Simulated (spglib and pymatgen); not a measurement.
SmAsPd: a form to analyse

A powder of SmAsPd is hexagonal.

Simulated powder pattern, Cu Kα, λ = 1.54184 Å (kinematic, ideal powder, no thermal factors, no anomalous dispersion; the 18 strongest lines at most, above 1 %, up to 2θ = 90°):

```
2θ (°)  I/Imax (%)
------  ----------
23.11          1.1
23.70          5.9
26.41          3.2
33.34          100
41.67           52
42.69          2.1
47.24           11
53.52          1.8
54.38           24
64.79           25
65.55          1.2
70.77           22
76.05          8.5
78.86          7.4
84.92          1.0
```

Problem. Assign Miller indices and find the cell.

Solution. Centring P, a = b = 4.3351 Å, c = 7.6960 Å, α = β = 90.00°, γ = 120.00°. Lines: 23.11° (0002), 23.70° (1 0 -1 0), 26.41° (1 0 -1 1), 33.34° (1 0 -1 2), 41.67° (1 1 -2 0), 42.69° (1 0 -1 3), 47.24° (0004), 53.52° (1 0 -1 4), 54.38° (2 0 -2 2), 64.79° (1 1 -2 4), 65.55° (1 0 -1 5), 70.77° (2 1 -3 2), 76.05° (3 0 -3 0), 78.86° (1 0 -1 6), 84.92° (2 1 -3 4). The structure behind the pattern has space group P6₃mc (No. 186); the lines alone need not fix it.

Structure: Materials Project mp-8951, relaxed with DFT. Analysis: spglib and pymatgen, 0.01 Å.
